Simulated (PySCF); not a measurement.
Ge(Me)2, SMILES [CH3][Ge][CH3], CAM-B3LYP/def2-SVP optimised geometry.

```
9

Ge    -0.60    -0.75     0.00
C      1.39    -0.75     0.00
H      1.71    -0.49     1.03
H      1.82     0.02    -0.67
H      1.82    -1.73    -0.25
C     -0.81     1.23     0.00
H     -0.59     1.57    -1.03
H     -0.08     1.73     0.66
H     -1.82     1.56     0.25
```

Density from CAM-B3LYP/def2-TZVP in PySCF at that geometry.

Minimum of the electron density along straight lines between bonded atoms, close to the bond critical point (lines longer than 1.1 times the sum of covalent radii, or with two minima, are not listed):

```json
[
 {"bond": "Ge1–C2", "length / Å": "1.994", "ρ at the minimum / e bohr⁻³": "0.120", "∇²ρ there / e bohr⁻⁵": "0.09", "position (fraction from the first atom)": "0.47"},
 {"bond": "C2–H3", "length / Å": "1.106", "ρ at the minimum / e bohr⁻³": "0.261", "∇²ρ there / e bohr⁻⁵": "-0.84", "position (fraction from the first atom)": "0.64"},
 {"bond": "C2–H4", "length / Å": "1.102", "ρ at the minimum / e bohr⁻³": "0.266", "∇²ρ there / e bohr⁻⁵": "-0.87", "position (fraction from the first atom)": "0.64"},
 {"bond": "C2–H5", "length / Å": "1.099", "ρ at the minimum / e bohr⁻³": "0.270", "∇²ρ there / e bohr⁻⁵": "-0.90", "position (fraction from the first atom)": "0.64"},
 {"bond": "Ge1–C6", "length / Å": "1.994", "ρ at the minimum / e bohr⁻³": "0.120", "∇²ρ there / e bohr⁻⁵": "0.09", "position (fraction from the first atom)": "0.47"},
 {"bond": "C6–H7", "length / Å": "1.106", "ρ at the minimum / e bohr⁻³": "0.261", "∇²ρ there / e bohr⁻⁵": "-0.84", "position (fraction from the first atom)": "0.64"},
 {"bond": "C6–H8", "length / Å": "1.102", "ρ at the minimum / e bohr⁻³": "0.266", "∇²ρ there / e bohr⁻⁵": "-0.87", "position (fraction from the first atom)": "0.64"},
 {"bond": "C6–H9", "length / Å": "1.099", "ρ at the minimum / e bohr⁻³": "0.270", "∇²ρ there / e bohr⁻⁵": "-0.90", "position (fraction from the first atom)": "0.64"}
]
```
